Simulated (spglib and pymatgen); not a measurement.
Total pair distribution g(r) of the ideal crystal, all pairs weighted alike, broadened by a Gaussian of σ = 0.08 Å:

```
r (Å)  g(r)
-----  ----
0.9    0.00
1.0    0.07
1.1    0.61
1.2    1.15
1.3    0.51
1.4    0.82
1.5    2.55
1.6    1.90
1.7    0.35
1.8    0.38
1.9    1.42
2.0    1.35
2.1    0.33
2.2    0.21
2.3    0.44
2.4    0.91
2.5    1.60
2.6    0.81
2.7    0.16
2.8    0.34
2.9    0.61
3.0    1.08
3.1    1.71
3.2    1.80
3.3    1.15
3.4    0.84
3.5    1.07
3.6    0.84
3.7    0.47
3.8    0.51
3.9    1.13
4.0    1.20
4.1    0.72
4.2    0.72
4.3    0.92
4.4    1.30
4.5    1.62
4.6    1.26
4.7    0.95
4.8    0.87
4.9    1.06
5.0    1.19
5.1    1.10
5.2    0.88
5.3    0.74
5.4    0.84
5.5    0.80
5.6    0.95
5.7    1.01
5.8    1.03
5.9    1.19
6.0    1.23
```

Task: Which structure gives this pair distribution?
A. RbZn2P2HO8, P-1 (No. 2), a = 5.2356 Å, b = 8.8718 Å, c = 9.7175 Å, α = 75.36°, β = 77.46°, γ = 73.53°
B. CsMgPH12O10, F-43m (No. 216), a = b = c = 10.1355 Å, α = β = γ = 90.00°
C. CsZn2P2HO8, Cmce (No. 64), a = 6.5519 Å, b = 15.9241 Å, c = 7.8019 Å, α = β = γ = 90.00°
D. NaZn2P2HO8, P-1 (No. 2), a = 5.1825 Å, b = 8.7382 Å, c = 8.9703 Å, α = 96.99°, β = 100.25°, γ = 106.34°

Result: C, CsZn2P2HO8, Cmce (No. 64), a = 6.5519 Å, b = 15.9241 Å, c = 7.8019 Å, α = β = γ = 90.00°

Other candidates: RbZn2P2HO8, DFT-relaxed, Materials Project mp-24683; NaZn2P2HO8, DFT-relaxed, Materials Project mp-24001; CsMgPH12O10, DFT-relaxed, Materials Project mp-761178.

Structure: Materials Project mp-699213, relaxed with DFT. Worked out with spglib and pymatgen to 0.01 Å.
